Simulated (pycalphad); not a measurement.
**Effect of Mg content in Al-Mn-Mg**

Source of the numbers: pycalphad with the COST 507 light-alloy database (1999); pressure 1 atm. The database dates from 1999; later assessments differ in places, in temperatures and in the compounds included. Amounts are mole fractions of atoms.

```
alloy                        liquidus (°C)  first solid  solidus (°C)       phases at 252 °C
---------------------------  -------------  -----------  ------------  ---------------------
Al-0.7104Mn-0.458Mg (wt.%)             657          fcc           652  fcc 0.95, AL12MN 0.05
Al-0.7105Mn-0.6107Mg (wt.%)            656          fcc           649  fcc 0.95, AL12MN 0.05
Al-0.7108Mn-0.9164Mg (wt.%)            655          fcc           645  fcc 0.95, AL12MN 0.05
Al-0.7115Mn-1.835Mg (wt.%)             650          fcc           630   fcc 0.98, AL6MN 0.02
```

Database names, with the compositions (at.%) that they take in these runs: AL6MN: Al 86 Mn 14; AL12MN: Al 92 Mn 8.
